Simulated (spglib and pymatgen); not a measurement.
Space group Fm-3m (No. 225); a = b = c = 10.463 Å, α = β = γ = 90.00°

```tsv
atom	site	symmetry	x	y	z
Ga	8c	-43m	0.2500	0.2500	0.2500
Co	4a	m-3m	0.0000	0.0000	0.0000
Co	32f	.3m	0.3823	0.3823	0.3823
Co	48h	m.m2	0.0000	0.1683	0.1683
B	24e	4m.m	0.0000	0.0000	0.2770
```

**Question.** List the strongest reflections for Ag Kα radiation (λ = 0.560885 Å).

**Answer.** Simulated powder pattern, Ag Kα, λ = 0.560885 Å (kinematic, ideal powder, no thermal factors, no anomalous dispersion; the 30 strongest lines at most, above 1 %, up to 2θ = 30°):

```
2θ (°)  d (Å)  I/Imax (%)          hkl
------  -----  ----------  -----------
10.20   3.155         1.3        (311)
12.31   2.616         4.7        (400)
13.77   2.340          27        (420)
15.09   2.136          33        (422)
16.01   2.014         100  (333)+(511)
17.44   1.850          23        (440)
18.25   1.769          27        (531)
18.51   1.744          12  (600)+(442)
19.52   1.654         3.7        (620)
20.25   1.596         3.7        (533)
20.48   1.577         9.0        (622)
24.76   1.308         5.5        (800)
25.54   1.269         9.0  (644)+(820)
26.29   1.233          26  (660)+(822)
26.84   1.208          14  (751)+(555)
27.74   1.170         5.1        (840)
28.27   1.148         7.7  (911)+(753)
29.13   1.115         1.0        (664)
29.63   1.097         3.4        (931)
```

Coordinates from mp-1194289 of the Materials Project (computed, not measured). By spglib and pymatgen, symprec 0.01 Å.
